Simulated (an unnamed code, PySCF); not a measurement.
Stepwise substitution at one centre (Ge Br-OCH3). Gas-phase values, no solvent. One relaxed conformer stands for each flexible species; it need not be the lowest. Strings in code marks are SMILES.

Quantity: redistribution energy (mixed species minus the weighted end members), in kcal/mol.

Level 1: frozen-core CCSD(T)/cc-pVDZ // PBE0-D3(BJ)/def2-SVP (unnamed code)
Level 2: PBE-D3(BJ)/def2-TZVP // PBE0-D3(BJ)/def2-SVP (PySCF)
Level 3: PBE0-D3(BJ)/def2-TZVP // PBE0-D3(BJ)/def2-SVP (PySCF)
Level 4: frozen-core MP2/cc-pVDZ // PBE0-D3(BJ)/def2-SVP (unnamed code)

| species | level 1 | level 2 | level 3 | level 4 |
|---|---|---|---|---|
| 2 of 4 Br replaced by OCH3: `C[O][Ge]([Br])([Br])[O]C` (C–O–Ge–Br torsion -179°, Br–Ge–O–C torsion 63°) | -2.04 | [?] | -2.08 | -2.33 |
| 1 of 4 Br replaced by OCH3: `C[O][Ge]([Br])([Br])[Br]` (C–O–Ge–Br torsion 60°) | -1.42 | -1.76 | [?] | [?] |
| 3 of 4 Br replaced by OCH3: `C[O][Ge]([Br])([O]C)[O]C` | -2.01 | -2.76 | -2.33 | -2.33 |

Q: Complete the blanks.

A: 
- 2 of 4 Br replaced by OCH3: `C[O][Ge]([Br])([Br])[O]C` (C–O–Ge–Br torsion -179°, Br–Ge–O–C torsion 63°), level 2: -2.64
- 1 of 4 Br replaced by OCH3: `C[O][Ge]([Br])([Br])[Br]` (C–O–Ge–Br torsion 60°), level 3: -1.34
- 1 of 4 Br replaced by OCH3: `C[O][Ge]([Br])([Br])[Br]` (C–O–Ge–Br torsion 60°), level 4: -1.62
